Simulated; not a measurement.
# Unnamed-code run on VPt3 (P1, 4 atoms in the cell): self-consistent single point

Computed with LDA (PW92), default PAW files made with PBE (plane waves; the unnamed code).

The input file:

Input for the unnamed code:
```yaml
crystal:
  lattice:
    - [-1.919500, 1.919500, 3.898000]
    - [1.919500, -1.919500, 3.898000]
    - [1.919500, 1.919500, -3.898000]
  atoms:
    - { symbol: Pt, position_ang: [0.016692, 1.920609, 1.812991] }
    - { symbol: Pt, position_ang: [1.820291, -0.003065, 2.053221] }
    - { symbol: Pt, position_ang: [0.063507, 0.002386, 3.908396] }
    - { symbol: V, position_ang: [0.019011, -0.000430, 0.021392], spin: 2.0 }
basis:
  ecutwfc: 420.0
kpoints:
  mp_grid: { grid: [6, 6, 8] }
hamiltonian:
  xc: lda
  pseudopotentials: { kind: paw }
magnetization:
  spin_polarized: true
scf:
  occupations: { method: cold, width: 0.1 }
output:
  forces: true
  eigenvalues: true
  stress: true
```

The program printed (abridged):

```
WARN dft: RAYON_NUM_THREADS=1 ignored (pool sized by the plan → 1); use --threads N
Pseudopotentials: kind: paw
Pseudopotential: Pt, paw, valence charge 18
Pseudopotential: V, paw, valence charge 13
Crystal: 4 atoms, lattice volume = 57.448 Å³
Basis set: ecut = 420 eV, 1113 PW (Γ)
Bands: 42, of which v1, the nominal top of the filled ones, is band 34 counted from 1 (33 counted from 0)
Symmetry: 1 space group operations
Space group: P1 (ITA 1), of the structure as read, at distance tolerance 3.9e-5 Å
Magnetic group: BNS 1.1 (UNI 1), of the structure as read, at distance tolerance 3.9e-5 Å
k-points: 148 of 288 (time reversal used)
PAW frozen core: Pt, regenerated for the run's functional, and the local potential with it
PAW frozen core: V, regenerated for the run's functional, and the local potential with it
Initial density: superposition of atomic densities (chi_scale 0.1, normalization cell, long waves kept (reshape's long-wave potential 0.00 eV rms))
Starting moments: Σ|m| = 2 μB on 1 of 4 sites
Initial wavefunctions: pseudopotential atomic-orbital guess
Eigensolver: davidson
Functional: x = slater, c = lda
SCF iter   1: F=—  HF=-39600.278389 eV  |F-HF|=—  |Δ(HF+E_count)|=         —  Δρ=1.02e-1 (↑7.80e-2 ↓1.02e-1)  dr2=2.08e1  dr2_m=1.09e0  M=0.591 μB ∫|m|=0.794 μB  β_m=0.30  ethr=3.10e-3  ⟨swp⟩=5.4  Hψ=39302  notcnv=0  defer=13
Mixer restart at iter 1: flushing history
all-band conjugate gradients solve this SCF's bands
preconditioner: auto → Kerker (q_TF=auto, 2.799 Å⁻¹)
spin=Collinear: Kerker preconditioning applied to the charge; magnetization (m = ρ↑ − ρ↓) channel mixes plain (no charge-response kernel on spin).
SCF iter   2: F=—  HF=-39598.550936 eV  |F-HF|=—  |Δ(HF+E_count)|=    1.73e0  Δρ=6.28e-2 (↑5.16e-2 ↓6.28e-2)  dr2=7.51e0  dr2_m=6.16e-1  M=0.537 μB ∫|m|=0.745 μB  β_m=0.52  ethr=3.10e-3  ⟨swp⟩=2.0  Hψ=21104  notcnv=0  defer=676
   [... lines left out ...]
SCF iter  24: F=—  HF=-39597.012224 eV  |F-HF|=—  |Δ(HF+E_count)|=   2.70e-8  S|Δr|=    0.00e0  Δρ=3.38e-6 (↑2.14e-6 ↓3.38e-6)  dr2=4.56e-9  dr2_m=2.33e-9  M=0.016 μB ∫|m|=0.022 μB  β_m=0.86  ethr=3.47e-12  ⟨swp⟩=1.0  Hψ=39090  notcnv=0
SCF iter  25: F=—  HF=-39597.012224 eV  |F-HF|=—  |Δ(HF+E_count)|=   1.51e-7  S|Δr|=    0.00e0  Δρ=3.90e-6 (↑2.76e-6 ↓3.90e-6)  dr2=3.25e-8  dr2_m=4.64e-10  M=0.008 μB ∫|m|=0.011 μB  β_m=0.81  ethr=3.47e-12  ⟨swp⟩=5.6  Hψ=46274  notcnv=0  recentre
SCF iter  26: F=—  HF=-39597.012224 eV  |F-HF|=—  |Δ(HF+E_count)|=   2.48e-8  S|Δr|=    0.00e0  Δρ=2.22e-6 (↑1.37e-6 ↓2.22e-6)  dr2=9.47e-9  dr2_m=1.91e-10  M=0.006 μB ∫|m|=0.008 μB  β_m=0.96  ethr=3.47e-12  ⟨swp⟩=5.0  Hψ=44099  notcnv=0
SCF iter  27: F=-39597.012224 eV  HF=-39597.012224 eV  |F-HF|=5.49e-9  |Δ(HF+E_count)|=   1.94e-8  S|Δr|=    0.00e0  Δρ=1.53e-6 (↑1.22e-6 ↓1.53e-6)  dr2=5.91e-9  dr2_m=2.49e-11  M=0.002 μB ∫|m|=0.003 μB  ethr=3.47e-12  ⟨swp⟩=5.1  Hψ=45297  notcnv=0
SCF 1 converged in 27 iterations: F = -39597.012224 eV  dr2 = 5.91e-9
WARN: the starting moments were not kept: the SCF closed with an absolute magnetisation of 2.6e-3 μB, where they sum to 2 μB in size (1 site) …
Stability not checked (fill_not_monotonic)
SCF converged after 27 iterations
Magnetization: 0.0019 μB (33.5010 up, 33.4990 down)
Absolute magnetization: 0.0026 μB (∫|ρ↑−ρ↓|, with the PAW one-centre terms)
Spin contamination: 0.0000 ħ² per cell (⟨S²⟩ above its minimum at these occupations)
Per-site moments (μB) at R_I (Å): [(-7.214471500027408e-5, 1.07220640847238), (-7.747904010992658e-5, 1.0539349988974873), (-0.00013525887487624363, 1.0539349988974873), (0.0020267534301025925, 1.082638195062932)]
Free energy (F): -39597.012224 eV
Harris-Foulkes:  -39597.012224 eV  (|F-HF|=5.49e-9)
Internal energy: -39597.012020 eV  (E = F + TS)
E sigma→0 (E₀):  -39597.012156 eV
Entropy (-TS):   -0.000204 eV (-0.051 meV/atom)
Fermi energy:    22.455639 eV
Step filling:    the computed levels leave a gap of 0.0013 eV = 0.0 smearing widths
--- Per-component energies (eV) ---
  E_band       = -539.587777
  E_kinetic    = 2255.403378
  E_local      = -5310.245593  (includes V_loc(G=0)·N_el)
  E_nonlocal   = 575.889113
   [... lines left out ...]
--- Stress (GPa, compression-positive) ---
        2.128644       0.079821      -1.939394
        0.079821      -6.351087       0.162761
       -1.939394       0.162761      -0.365591
  P = ⅓ Tr σ = -1.5293 GPa (-15.293 kbar)
  The stress holds the Pulay correction. Without it, at fixed plane waves, as pw.x and ABINIT print it: P = -1.5908 GPa
--- Band table (eV; the first three rows and the last of 296) ---
  k-point 0 ↑: bands = ["-76.5590", "-76.5237", "-76.3054", "-41.8572", "-30.8362", "-30.8188", "-30.7805", "-30.6677", "-30.5917", "-30.5371", "-30.4225", "-30.3870", "-30.3017", "-16.0434", "-15.9988", "-15.9737", "12.2987", "15.3515", "15.8015", [...]
  k-point 1 ↑: bands = ["-76.5568", "-76.5256", "-76.3056", "-41.8573", "-30.8506", "-30.7925", "-30.7577", "-30.6871", "-30.5891", "-30.5490", "-30.4233", "-30.3918", "-30.3056", "-16.0436", "-16.0016", "-15.9760", "12.7190", "15.6024", "16.0502", [...]
  k-point 2 ↑: bands = ["-76.5518", "-76.5299", "-76.3062", "-41.8573", "-30.8794", "-30.7686", "-30.7366", "-30.6876", "-30.6110", "-30.5370", "-30.4348", "-30.3833", "-30.3163", "-16.0438", "-16.0061", "-15.9793", "13.8392", "16.1232", "16.3692", [...]
  k-point 147 ↓: bands = ["-76.5571", "-76.5241", "-76.3070", "-41.8560", "-30.8775", "-30.8390", "-30.6854", "-30.6408", "-30.5371", "-30.5291", "-30.4413", "-30.4097", "-30.3826", "-16.0490", "-15.9948", "-15.9701", "14.4930", "15.0513", [...]
```

The run converged in 27 iterations.

The starting cell comes from a database of published, mostly measured structures (it also holds non-ambient and calculated ones), without a prior relaxation at this level. Its atoms were displaced at random from the sites of space group no. 139. Spin-orbit coupling is off. The starting moments vanished: the run ended non-magnetic, which need not be the lowest state. The program warned that a starting moment was not kept. Forces in this geometry exceed 1 eV/Å. The unnamed code's pressure includes its estimate of the finite-basis (Pulay) stress.

Cost on one core of a shared machine: roughly 4 min.
